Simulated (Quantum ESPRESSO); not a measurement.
# Worked example: self-consistent single point of AlCuF₅ (P1, 7 atoms in the cell) in Quantum ESPRESSO

Method: PBEsol, PSlibrary PAW (PBE) pseudopotentials (plane waves; Quantum ESPRESSO 7.5).

This input was run:

```fortran
&control
  calculation = 'scf'
  prefix = 'pwscf'
  outdir = './work'
  pseudo_dir = './'
  tprnfor = .true.
  tstress = .true.
/
&system
  ibrav = 0
  celldm(1) = 9.7525462163
  nat = 7
  ntyp = 3
  ecutwfc = 55
  ecutrho = 330
  occupations = 'smearing'
  smearing = 'fd'
  degauss = 0.0036749
  nspin = 2
  starting_magnetization(2) = 0.091
  input_dft = 'pbesol'
/
&electrons
  conv_thr = 1.0d-10
  mixing_beta = 0.3
/
ATOMIC_SPECIES
Al    26.9815  Al.pbe-n-kjpaw_psl.1.0.0.UPF
Cu    63.5460  Cu.pbe-dn-kjpaw_psl.1.0.0.UPF
F     18.9984  F.pbe-n-kjpaw_psl.1.0.0.UPF
ATOMIC_POSITIONS crystal
Al    0.4865900000    0.4959520000    0.0035480000
Cu    0.0156710000    0.0155380000    0.0061950000
F     0.7909880000    0.5003610000    0.2751680000
F     0.1808740000    0.4783970000    0.6916600000
F     0.2603680000    0.2705640000    0.0111060000
F     0.7667520000    0.7522270000    0.0061030000
F     0.4987560000   -0.0130380000    0.5062200000
K_POINTS automatic
5 7 7  0 0 0
CELL_PARAMETERS alat
  -0.3481458736     0.6061482176     0.7151075366
   0.3481458736    -0.6061482176     0.7151075366
   0.3481458736     0.6061482176    -0.7151075366
```

Output, abridged:

```
     file Al.pbe-n-kjpaw_psl.1.0.0.UPF: wavefunction(s)  3S 3P renormalized
     file Cu.pbe-dn-kjpaw_psl.1.0.0.UPF: wavefunction(s)  4S 3D renormalized
     file F.pbe-n-kjpaw_psl.1.0.0.UPF: wavefunction(s)  2S 2P renormalized
     G-vector sticks info
     --------------------
     sticks:   dense  smooth     PW     G-vecs:    dense   smooth      PW
     Sum        2503    1653    533                56713    30783    5581

     bravais-lattice index     =            0
     lattice parameter (alat)  =       9.7525  a.u.
     unit-cell volume          =     559.9194 (a.u.)^3
     number of atoms/cell      =            7
     number of atomic types    =            3
     number of electrons       =        49.00
     number of Kohn-Sham states=           30
     kinetic-energy cutoff     =      55.0000  Ry
     charge density cutoff     =     330.0000  Ry
     scf convergence threshold =      1.0E-10
     mixing beta               =       0.3000
     number of iterations used =            8  plain     mixing
     Exchange-correlation= PBESOL
                           (   1   4  10   8   0   0   0)

     crystal axes: (cart. coord. in units of alat)
               a(1) = (  -0.348146   0.606148   0.715108 )
               a(2) = (   0.348146  -0.606148   0.715108 )
               a(3) = (   0.348146   0.606148  -0.715108 )

     reciprocal axes: (cart. coord. in units 2 pi/alat)
               b(1) = (  0.000000  0.824881  0.699196 )
               b(2) = (  1.436180  0.000000  0.699196 )
               b(3) = (  1.436180  0.824881  0.000000 )

     ./Al.pbe-n-kjpaw_psl.1.0.0.UPF
     Pseudo is Projector augmented-wave + core cor, Zval =  3.0
     Shape of augmentation charge: PSQ
     Using radial grid of 1135 points,  6 beta functions with:
     Q(r) pseudized with 0 coefficients

     ./Cu.pbe-dn-kjpaw_psl.1.0.0.UPF
     Pseudo is Projector augmented-wave + core cor, Zval = 11.0
     Shape of augmentation charge: PSQ
     Using radial grid of 1199 points,  6 beta functions with:
     Q(r) pseudized with 0 coefficients

     ./F.pbe-n-kjpaw_psl.1.0.0.UPF
     Pseudo is Projector augmented-wave + core cor, Zval =  7.0
     Shape of augmentation charge: PSQ
     Using radial grid of 1105 points,  4 beta functions with:
     Q(r) pseudized with 0 coefficients

     atomic species   valence    mass     pseudopotential
     Al                3.00    26.98150     Al( 1.00)
     Cu               11.00    63.54600     Cu( 1.00)
     F                 7.00    18.99840     F ( 1.00)

     Starting magnetic structure
     atomic species   magnetization
     Al              0.000
     Cu              0.091
     F               0.000

     No symmetry found

   Cartesian axes

     site n.     atom                  positions (alat units)
         1        Al     tau(   1) = (   0.0044946  -0.0035241   0.7000860  )
         2        Cu     tau(   2) = (   0.0021105   0.0038357   0.0178877  )
         3        F      tau(   3) = (  -0.0053820   0.3429556   0.7266787  )
         4        F      tau(   4) = (   0.3443800   0.2389054  -0.0231616  )
         5        F      tau(   5) = (   0.0074162   0.0005516   0.3717315  )
         6        F      tau(   6) = (  -0.0029321   0.0125036   1.0818690  )
         7        F      tau(   7) = (  -0.0019406   0.6170674  -0.0146611  )

     number of k points=   443  Fermi-Dirac smearing, width (Ry)=  0.0037

     Number of k-points >= 100: set verbosity='high' to print them.

     Dense  grid:    56713 G-vectors     FFT dimensions: (  60,  60,  60)

     Smooth grid:    30783 G-vectors     FFT dimensions: (  48,  48,  48)

     Initial potential from superposition of free atoms

     starting charge      48.9976, renormalised to      49.0000

     Self-consistent Calculation

     iteration #  1     ecut=    55.00 Ry     beta= 0.30
     Davidson diagonalization with overlap
     ethr =  1.00E-02,  avg # of iterations =  4.4

     total energy              =    -543.25715747 Ry
     estimated scf accuracy    <       0.91663826 Ry

     total magnetization       =     1.00 Bohr mag/cell
     absolute magnetization    =     1.00 Bohr mag/cell

     iteration #  2     ecut=    55.00 Ry     beta= 0.30
     Davidson diagonalization with overlap
     ethr =  1.87E-03,  avg # of iterations =  2.1

     total energy              =    -543.39573603 Ry
     estimated scf accuracy    <       0.07172292 Ry

     total magnetization       =     1.00 Bohr mag/cell
     absolute magnetization    =     1.00 Bohr mag/cell

     iteration #  3     ecut=    55.00 Ry     beta= 0.30
     Davidson diagonalization with overlap
     ethr =  1.46E-04,  avg # of iterations =  5.6

     total energy              =    -543.40086193 Ry
     estimated scf accuracy    <       0.02255051 Ry

     total magnetization       =     1.00 Bohr mag/cell
     absolute magnetization    =     1.00 Bohr mag/cell

   [... 9 blocks of this kind left out ...]

     iteration # 13     ecut=    55.00 Ry     beta= 0.30
     Davidson diagonalization with overlap
     ethr =  3.78E-12,  avg # of iterations =  2.2

     total energy              =    -543.40284716 Ry
     estimated scf accuracy    <          2.6E-10 Ry

     total magnetization       =     1.00 Bohr mag/cell
     absolute magnetization    =     1.03 Bohr mag/cell

     iteration # 14     ecut=    55.00 Ry     beta= 0.30
     Davidson diagonalization with overlap
     ethr =  5.37E-13,  avg # of iterations =  2.6

     Magnetic moment per site  (integrated on atomic sphere of radius R)
     atom   1 (R=0.135)  charge=  0.2607  magn=  0.0024
     atom   2 (R=0.146)  charge=  8.1709  magn=  0.7225
     atom   3 (R=0.135)  charge=  5.8235  magn=  0.0515
     atom   4 (R=0.135)  charge=  5.8046  magn=  0.0586
     atom   5 (R=0.135)  charge=  5.8816  magn=  0.0425
     atom   6 (R=0.135)  charge=  5.8069  magn=  0.0642
     atom   7 (R=0.135)  charge=  5.8836  magn=  0.0056

     End of self-consistent calculation

     Number of k-points >= 100: set verbosity='high' to print the bands.

     the Fermi energy is     2.8852 ev

!    total energy              =    -543.40284716 Ry
     estimated scf accuracy    <          3.6E-11 Ry
     smearing contrib. (-TS)   =      -0.00086238 Ry
     internal energy E=F+TS    =    -543.40198478 Ry

     The total energy is F=E-TS. E is the sum of the following terms:
     one-electron contribution =    -181.91301534 Ry
     hartree contribution      =     128.65095067 Ry
     xc contribution           =     -94.07701972 Ry
     ewald contribution        =    -221.04964941 Ry
     one-center paw contrib.   =    -175.01325098 Ry

     total magnetization       =     1.00 Bohr mag/cell
     absolute magnetization    =     1.03 Bohr mag/cell

     convergence has been achieved in  14 iterations

     Forces acting on atoms (cartesian axes, Ry/au):

     atom    1 type  1   force =    -0.02374642   -0.00524182    0.09207886
     atom    2 type  2   force =    -0.00200392   -0.00899516   -0.05558719
     atom    3 type  3   force =     0.00370759    0.02526557   -0.00172104
     atom    4 type  3   force =     0.00400042    0.02537695    0.02685737
     atom    5 type  3   force =    -0.00488322    0.00355314   -0.05976564
     atom    6 type  3   force =     0.00102081   -0.01936077   -0.01655371
     atom    7 type  3   force =     0.02190474   -0.02059792    0.01469136

     Total force =     0.140212     Total SCF correction =     0.000016

          total   stress  (Ry/bohr**3)                   (kbar)     P=      -22.41
  -0.00019433   0.00001348   0.00002383          -28.59        1.98        3.51
   0.00001348  -0.00023476  -0.00007484            1.98      -34.53      -11.01
   0.00002383  -0.00007484  -0.00002792            3.51      -11.01       -4.11

   JOB DONE.
```

The run converged in 14 iterations.

The starting cell comes from a database of computed structures (which also holds hypothetical and non-ambient phases and stackings), without a prior relaxation at this level. Its atoms were displaced at random from the sites of space group no. 71. With one magnetic atom in the cell only a parallel order is possible. Forces in this geometry exceed 1 eV/Å.

Cost on one core of a shared machine: roughly 50 min.
